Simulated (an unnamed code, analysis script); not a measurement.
# Calculated records

```xyz
1
Lattice="0.000 1.946 1.946 1.946 0.000 1.946 1.946 1.946 0.000" Properties=species:S:1:pos:R:3 pbc="T T T" subject="Pd (Palladium): moments against volume" method="r²SCAN, PAW set soft_2 (files made for PBE); collinear runs of a cell scaled along its periodic directions, from three starts (and 4 further levels or steps)" program="unnamed code and analysis script 1" settings_of_one_run="cutoff 300 eV, 18×18×18 k-mesh, Fermi-Dirac occupations, smearing width 0.1 eV, r2SCAN, starting moments 0.6 μB" notes="The program’s warnings: cutoff below recommended, stability check not made and stress SCF threshold loose. Both magnetic starts, which share one pattern of signs, end on one state at every size; other orders were not tried. The cell’s shape and the atoms were not relaxed." lowest_run="factor 1, initial moments" largest_moment_initial_start="0 μB at 0.8 to 0.390 μB at 1.16" gain_by_magnetism="0.0 to 6.0 meV/atom"
Pd    0.000    0.000    0.000
```

Wall times in the study that this comes from, which may hold more runs than are used here (unnamed code, SCF, Pd, 1 atom, cutoff 300 eV), on shared hosts:

| level | k-mesh | hardware | runs | wall time |
| --- | --- | --- | --- | --- |
| r2SCAN, spin-polarised | 18×18×18 | 2 threads of Arm Neoverse V2 | 1 | 3.9 s |
| r2SCAN, spin-polarised | 10×10×10 | 2 threads of Arm Neoverse V2 | 1 | 2.2 s |
| r2SCAN, spin-polarised | 17×17×17 | 2 threads of Arm Neoverse V2 | 1 | 2.8 s |
| r2SCAN, spin-polarised | 18×18×18 | 1 thread of Arm Neoverse V2 | 16 | 6.1 to 31 s each |
| r2SCAN | 18×18×18 | 1 thread of Arm Neoverse V2 | 8 | 1.7 to 2.8 s each |

[Logs and program files are shortened in this print: banners, set-up blocks, solver, clock and traceback lines can be left out without a mark of their own.]

[Logs are printed without paths, hosts, clocks, repeated set-up lines and the standing remarks that a program may print on its own settings, such as how far it seeks lower states.]

[Hosts, paths, dates, database ids (printed as entryN), source tags and the programs' standing remarks are cut or masked in the printed files.]
